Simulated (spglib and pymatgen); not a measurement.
An unreduced description of a crystal follows.

```
CELL_PARAMETERS angstrom
     14.41023    14.20682    -9.66307
    -17.18476   -11.56630     2.34054
     13.92341    16.05182    -4.11994
ATOMIC_POSITIONS crystal
  As 0.48475 0.62592 0.20287
  As 0.68953 0.57307 0.78178
  As 0.98445 0.44893 0.70317
  As 0.45615 0.12592 0.23147
  As 0.68953 0.00337 0.71440
  As 0.25137 0.07075 0.71994
  As 0.68953 0.57075 0.28178
  As 0.25137 0.07307 0.21994
  As 0.95645 0.62751 0.23117
  As 0.98445 0.12751 0.20317
  As 0.95645 0.94893 0.73117
  As 0.25137 0.50569 0.65256
  As 0.25137 0.50337 0.15256
  As 0.45615 0.45052 0.73147
  As 0.48475 0.95052 0.70287
  As 0.68953 0.00569 0.21440
  Au 0.70395 0.78822 0.73367
  Au 0.70395 0.28822 0.23367
  Au 0.20035 0.78822 0.23727
  Au 0.20035 0.28822 0.73727
  Au 0.74055 0.28822 0.69707
  Au 0.23695 0.28822 0.20067
  Au 0.23695 0.78822 0.70067
  Au 0.74055 0.78822 0.19707
  Pr 0.45558 0.90913 0.23204
  Pr 0.98424 0.90446 0.20338
  Pr 0.45558 0.66731 0.73204
  Pr 0.95666 0.17198 0.73096
  Pr 0.48532 0.40913 0.20230
  Pr 0.95666 0.40446 0.23096
  Pr 0.48532 0.16731 0.70230
  Pr 0.98424 0.67198 0.70338
```

Q: Find the space group, the conventional cell and the occupied Wyckoff positions.

A: Orthorhombic, point group mmm, Pearson symbol oP32; the primitive cell holds 32 atoms. Sites, in one of the equivalent choices of origin:

Space group Pbcm (No. 57); a = 5.862 Å, b = 20.846 Å, c = 5.824 Å, α = 90.00°, β = 90.00°, γ = 90.00°

```json
[
 {"atom": "Pr", "site": "4d", "symmetry": "..m", "x": "0.0149", "y": "0.1209", "z": "0.2500"},
 {"atom": "Pr", "site": "4d", "symmetry": "..m", "x": "0.5138", "y": "0.3838", "z": "0.2500"},
 {"atom": "As", "site": "4d", "symmetry": "..m", "x": "0.0143", "y": "0.3377", "z": "0.2500"},
 {"atom": "As", "site": "4d", "symmetry": "..m", "x": "0.5140", "y": "0.1607", "z": "0.2500"},
 {"atom": "As", "site": "8e", "symmetry": "1", "x": "0.2191", "y": "0.5012", "z": "0.0337"},
 {"atom": "Au", "site": "4c", "symmetry": "2..", "x": "0.2701", "y": "0.2500", "z": "0.0000"},
 {"atom": "Au", "site": "4c", "symmetry": "2..", "x": "0.2335", "y": "0.7500", "z": "0.0000"}
]
```

Coordinates from mp-1196164 of the Materials Project (computed, not measured). Worked out with spglib and pymatgen to 0.01 Å.
